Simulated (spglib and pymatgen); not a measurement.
## InSb3Pb4O13: one structure

```cif
data_In3O39Pb12Sb9
_chemical_formula_sum 'In3 Sb9 Pb12 O39'
_space_group_name_H-M_alt 'R3m :H'
_space_group_IT_number 160
_space_group_name_Hall 'R 3 -2"'
_cell_length_a 7.62491
_cell_length_b 7.62491
_cell_length_c 18.53454
_cell_angle_alpha 90.000
_cell_angle_beta 90.000
_cell_angle_gamma 120.000
loop_
_atom_site_label
_atom_site_type_symbol
_atom_site_symmetry_multiplicity
_atom_site_Wyckoff_symbol
_atom_site_fract_x
_atom_site_fract_y
_atom_site_fract_z
_atom_site_occupancy
In1 In 3 a 0.00000 0.00000 0.49990 1
Sb1 Sb 9 b 0.00073 0.50037 0.00017 1
Pb1 Pb 3 a 0.00000 0.00000 0.99870 1
Pb2 Pb 9 b 0.49997 0.50003 0.50063 1
O1 O 9 b 0.19073 0.38147 0.22787 1
O2 O 9 b 0.40267 0.20133 0.01943 1
O3 O 9 b 0.05153 0.52577 0.10507 1
O4 O 9 b 0.26250 0.13125 0.31460 1
O5 O 3 a 0.00000 0.00000 0.12240 1
```

Q: Compute the powder pattern for Cu Kα radiation (λ = 1.54184 Å).

A: Simulated powder pattern, Cu Kα, λ = 1.54184 Å (kinematic, ideal powder, no thermal factors, no anomalous dispersion; the 30 strongest lines at most, above 1 %, up to 2θ = 90°):

| 2θ (°) | I/Imax (%) | hkl |
|---|---|---|
| 14.24 | 5.0 | (1 0 -1 1) |
| 14.34 | 1.1 | (0003) |
| 27.44 | 1.1 | (0 2 -2 1) |
| 27.49 | 2.9 | (1 1 -2 3) |
| 27.60 | 1.6 | (0 1 -1 5) |
| 28.70 | 100 | (2 0 -2 2) |
| 28.90 | 33 | (0006) |
| 33.32 | 52 | (0 2 -2 4) |
| 36.32 | 3.6 | (2 1 -3 1) |
| 36.44 | 2.2 | (2 0 -2 5) |
| 36.56 | 1.7 | (1 0 -1 7) |
| 43.72 | 2.2 | (1 2 -3 5) |
| 43.83 | 1.1 | (0 2 -2 7) |
| 47.71 | 30 | (2 2 -4 0) |
| 47.97 | 28 | (2 0 -2 8) |
| 56.63 | 16 | (0 4 -4 2) |
| 56.75 | 30 | (2 2 -4 6) |
| 56.98 | 15 | (0 2 -2 10) |
| 59.44 | 12 | (4 0 -4 4) |
| 59.88 | 4.2 | (0 0 0 12) |
| 69.98 | 9.0 | (0 4 -4 8) |
| 77.12 | 12 | (4 2 -6 2) |
| 77.42 | 6.4 | (4 0 -4 10) |
| 77.71 | 6.0 | (2 0 -2 14) |
| 79.55 | 11 | (2 4 -6 4) |
| 79.94 | 11 | (2 2 -4 12) |
| 88.93 | 4.7 | (6 0 -6 0) |
| 89.12 | 9.2 | (4 2 -6 8) |
| 89.70 | 4.2 | (0 2 -2 16) |

Structure: Materials Project mp-1223746, relaxed with DFT. Analysis: spglib and pymatgen, 0.01 Å.
